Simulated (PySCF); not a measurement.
Gas-phase reaction: 3 AlO + 3 FO ⇌ 3 AlOF + O3

Computed with PySCF (xtb for GFN2) and rigid-rotor harmonic-oscillator thermochemistry at 1 bar. 'Table' is the NASA 1993 thermochemical table (part measured, part estimated). After a fit of one offset per element over all species, the range-separated, M06-2X, PBE0/def2-QZVP and CCSD(T)/def2-TZVPP enthalpies, where run, lie to one side of the table for AlOF (+153 kJ/mol), O3 (+19 kJ/mol): a fault of the table's entry, another state or a shared error of the levels is possible; this was not checked at source. † marks an energy on the PBE0/def2-TZVP geometry and frequencies; other levels use their own. 6-31G* has spherical d functions here. Open shells (unrestricted): AlO (multiplicity 2), FO (multiplicity 2); the rest are closed-shell singlets. GFN2 has no spin-polarisation term. Spin-orbit splitting is ignored; it lowers the true energy and changes the entropy of FO. B3LYP is the form with VWN-RPA correlation. For this reaction the table lies outside the span of B3LYP, M06-2X, PBE0, r2SCAN, ωB97M-V, ωB97X-V in their largest bases here; which side is off was not settled. Strong static correlation: O3. The table's entry may be an old estimate for AlO, FO, AlOF (not checked at source).

| level | ΔH°(298 K), kJ |
|---|---|
| table | -2130.2 |
| B3LYP/6-31G* | -1479.5 |
| B3LYP/def2-TZVP† | … |
| GFN2-xTB | -2072.6 |
| M06-2X/def2-TZVP† | … |
| PBE/def2-SVP | -1545.6 |
| r2SCAN/def2-TZVP† | … |
| ωB97M-V/def2-TZVP† | … |
| ωB97X-V/def2-TZVP† | -1598.0 |

**Question.** Complete the blanks.

**Answer.** 
- B3LYP/def2-TZVP†, ΔH°(298 K), kJ: -1553.4
- M06-2X/def2-TZVP†, ΔH°(298 K), kJ: -1602.8
- r2SCAN/def2-TZVP†, ΔH°(298 K), kJ: -1591.5
- ωB97M-V/def2-TZVP†, ΔH°(298 K), kJ: -1608.4
